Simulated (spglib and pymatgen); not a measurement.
## TlCrTe$_{2}$ in P-3m1

Space group P-3m1 (No. 164); a = b = 4.1098 Å, c = 7.9489 Å, α = β = 90.00°, γ = 120.00°

```json
[
 {"atom": "Cr", "site": "1b", "symmetry": "-3m.", "x": "0.0000", "y": "0.0000", "z": "0.5000"},
 {"atom": "Tl", "site": "1a", "symmetry": "-3m.", "x": "0.0000", "y": "0.0000", "z": "0.0000"},
 {"atom": "Te", "site": "2d", "symmetry": "3m.", "x": "0.3333", "y": "0.6667", "z": "0.3167"}
]
```

Q: What layers does a cut along (012) meet, and what is the surface unit cell?

A: Surface mesh 4.110 Å × 10.670 Å, angle 90.0°, area 43.85 Å². The stacking repeats (up to a lateral shift) every 2.651 Å. Layers (atoms within 0.1 Å grouped), per mesh:

```csv
layer,height (Å),atoms,gap to next (Å)
1,0.00,Te,0.80
2,0.80,Tl Cr,0.80
3,1.59,Te,1.06
```

Coordinates from mp-4638 of the Materials Project (computed, not measured). (spglib and pymatgen; tolerance 0.01 Å.)
